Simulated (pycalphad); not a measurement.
Phase fractions of Zn-23.5Cu (at.%)

Source of the numbers: pycalphad with the COST 507 light-alloy database (1999); pressure 1 atm. These are 1990s assessments: newer ones move some temperatures and phases. Phase fractions are per mole of atoms. Diffusion is slow at the low end, where real alloys seldom reach equilibrium.

```tsv
T (K)	liquid	CUZN_GAMMA	bcc	hcp
1025	1.000	-	-	-
975	0.713	0.287	-	-
925	0.182	-	0.818	-
875	-	-	1.000	-
825	-	0.144	-	0.856
775	-	0.163	-	0.837
725	-	0.180	-	0.820
675	-	[?]	-	[?]
625	-	0.208	-	0.792
575	-	0.219	-	0.781
525	-	0.228	-	0.772
475	-	0.236	-	0.764
425	-	[?]	-	[?]
375	-	0.248	-	0.752
```

Complete the blanks.


- 675, CUZN_GAMMA: 0.195
- 675, hcp: 0.805
- 425, CUZN_GAMMA: 0.242
- 425, hcp: 0.758

Database names, with the compositions (at.%) that they take in these runs: CUZN_GAMMA: Zn 64-69 Cu 31-36. In Cu-Zn the hcp model also describes the ε phase near CuZn₄.
